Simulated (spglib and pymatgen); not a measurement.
Film: InCl3, P6₃/mmc (No. 194), a = b = 9.5887 Å, c = 3.4114 Å, α = β = 90.00°, γ = 120.00°.

Substrate: CaF2, Fm-3m (No. 225), a = b = c = 5.5160 Å, α = β = γ = 90.00°; face (111).

Question: Find a small coincidence cell for low-index faces of InCl3 on CaF2 (111), and its misfit.

Answer: This is not unique; one that fits is lattice matching after Zur and McGill, cells up to 250 Å², about 3 % in length and 1 % in angle, strain as put on the film; geometry alone, chemistry at the interface ignored.

```json
[
 {"film face": "(001)", "film meshes": "none", "substrate meshes": "–", "area (Å²)": "–", "side 1 (Å)": "–", "side 2 (Å)": "–", "angle (°)": "–", "strain 1 (%)": "–", "strain 2 (%)": "–"},
 {"film face": "(100)", "film meshes": "2", "substrate meshes": "5", "area (Å²)": "65.9", "side 1 (Å)": "6.76", "side 2 (Å)": "10.32", "angle (°)": "70.9", "strain 1 (%)": "-1.0", "strain 2 (%)": "+1.4"},
 {"film face": "(110)", "film meshes": "4", "substrate meshes": "17", "area (Å²)": "224.0", "side 1 (Å)": "6.76", "side 2 (Å)": "33.33", "angle (°)": "84.2", "strain 1 (%)": "-1.0", "strain 2 (%)": "-0.2"},
 {"film face": "(101)", "film meshes": "none", "substrate meshes": "–", "area (Å²)": "–", "side 1 (Å)": "–", "side 2 (Å)": "–", "angle (°)": "–", "strain 1 (%)": "–", "strain 2 (%)": "–"}
]
```

CaF2: The structure is the DFT-relaxed one (GGA, GGA+U or r2SCAN) of Materials Project entry mp-2741.

The structure is the DFT-relaxed one (GGA, GGA+U or r2SCAN) of Materials Project entry mp-862983. Worked out with spglib and pymatgen to 0.01 Å.
